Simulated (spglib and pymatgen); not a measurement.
# SnSO₄ structure problem

```yaml
crystal:
  lattice:
    - [5.28805, 0.00000, 0.00000]
    - [0.00000, 9.00179, 0.00000]
    - [-5.22384, 0.00000, 7.29066]
  atoms:
    - { symbol: Sn, position: [0.46887, 0.70466, 0.73283] }
    - { symbol: Sn, position: [0.53113, 0.29534, 0.26717] }
    - { symbol: Sn, position: [0.53113, 0.20466, 0.76717] }
    - { symbol: Sn, position: [0.46887, 0.79534, 0.23283] }
    - { symbol: S, position: [0.92498, 0.91612, 0.68277] }
    - { symbol: S, position: [0.07502, 0.08388, 0.31723] }
    - { symbol: S, position: [0.07502, 0.41612, 0.81723] }
    - { symbol: S, position: [0.92498, 0.58388, 0.18277] }
    - { symbol: O, position: [0.78354, 0.69795, 0.03435] }
    - { symbol: O, position: [0.21646, 0.30205, 0.96565] }
    - { symbol: O, position: [0.21646, 0.19795, 0.46565] }
    - { symbol: O, position: [0.78354, 0.80205, 0.53435] }
    - { symbol: O, position: [0.81038, 0.61335, 0.29698] }
    - { symbol: O, position: [0.18962, 0.38665, 0.70302] }
    - { symbol: O, position: [0.18962, 0.11335, 0.20302] }
    - { symbol: O, position: [0.81038, 0.88665, 0.79698] }
    - { symbol: O, position: [0.73243, 0.39129, 0.70292] }
    - { symbol: O, position: [0.26757, 0.60871, 0.29708] }
    - { symbol: O, position: [0.26757, 0.89129, 0.79708] }
    - { symbol: O, position: [0.73243, 0.10871, 0.20292] }
    - { symbol: O, position: [0.14774, 0.56720, 0.88577] }
    - { symbol: O, position: [0.85226, 0.43280, 0.11423] }
    - { symbol: O, position: [0.85226, 0.06720, 0.61423] }
    - { symbol: O, position: [0.14774, 0.93280, 0.38577] }
```

Task: Reduce this cell to its standard setting and name the space group.

Result: Monoclinic, point group 2/m, Pearson symbol mP24; the primitive cell holds 24 atoms. Sites, in one of the equivalent choices of origin:

Space group P2₁/c (No. 14); a = 5.288 Å, b = 9.002 Å, c = 8.969 Å, α = 90.00°, β = 125.62°, γ = 90.00°

```tsv
atom	site	symmetry	x	y	z
Sn	4e	1	0.5311	0.2953	0.2672
S	4e	1	0.0750	0.0839	0.3172
O	4e	1	0.2165	0.1979	0.4657
O	4e	1	0.1896	0.1133	0.2030
O	4e	1	0.7324	0.1087	0.2029
O	4e	1	0.8523	0.4328	0.1142
```

Structure: Materials Project mp-645709, relaxed with DFT. Worked out with spglib and pymatgen to 0.01 Å.
